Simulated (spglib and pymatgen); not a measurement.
```yaml
crystal:
  lattice:
    - [6.55249, 0.00000, 0.00000]
    - [1.50735, 7.58930, 0.00000]
    - [0.20985, 1.88838, 8.28063]
  atoms:
    - { symbol: Rb, position: [0.15690, 0.11110, 0.11870] }
    - { symbol: Rb, position: [0.84310, 0.88890, 0.88130] }
    - { symbol: Rb, position: [0.82490, 0.87120, 0.46920] }
    - { symbol: Rb, position: [0.17510, 0.12880, 0.53080] }
    - { symbol: Rb, position: [0.01920, 0.45760, 0.76610] }
    - { symbol: Rb, position: [0.98080, 0.54240, 0.23390] }
    - { symbol: Mn, position: [0.41470, 0.67800, 0.21470] }
    - { symbol: Mn, position: [0.58530, 0.32200, 0.78530] }
    - { symbol: Mn, position: [0.59960, 0.32610, 0.45100] }
    - { symbol: Mn, position: [0.40040, 0.67390, 0.54900] }
    - { symbol: Mn, position: [0.59750, 0.32290, 0.11810] }
    - { symbol: Mn, position: [0.40250, 0.67710, 0.88190] }
    - { symbol: O, position: [0.22640, 0.77570, 0.36270] }
    - { symbol: O, position: [0.77360, 0.22430, 0.63730] }
    - { symbol: O, position: [0.78870, 0.23680, 0.29940] }
    - { symbol: O, position: [0.21130, 0.76320, 0.70060] }
    - { symbol: O, position: [0.22630, 0.76940, 0.03620] }
    - { symbol: O, position: [0.77370, 0.23060, 0.96380] }
    - { symbol: O, position: [0.60880, 0.61610, 0.39320] }
    - { symbol: O, position: [0.39120, 0.38390, 0.60680] }
    - { symbol: O, position: [0.39010, 0.38240, 0.94590] }
    - { symbol: O, position: [0.60990, 0.61760, 0.05410] }
    - { symbol: O, position: [0.60180, 0.62560, 0.72120] }
    - { symbol: O, position: [0.39820, 0.37440, 0.27880] }
```

Compute the reciprocal basis b1, b2, b3 (a_i·b_j = 2π δ_ij).

rows in 1/Å:
```
 0.9589  -0.1905   0.0191
 0.0000   0.8279  -0.1888
 0.0000   0.0000   0.7588
```

Zone volume 0.6024 Å⁻³.

Reduce the Γ-centred 5×5×4 Monkhorst–Pack mesh by symmetry and time reversal: how many points are left?

51 of 100.

Structure: Materials Project mp-559700, relaxed with DFT. (spglib and pymatgen; tolerance 0.01 Å.)
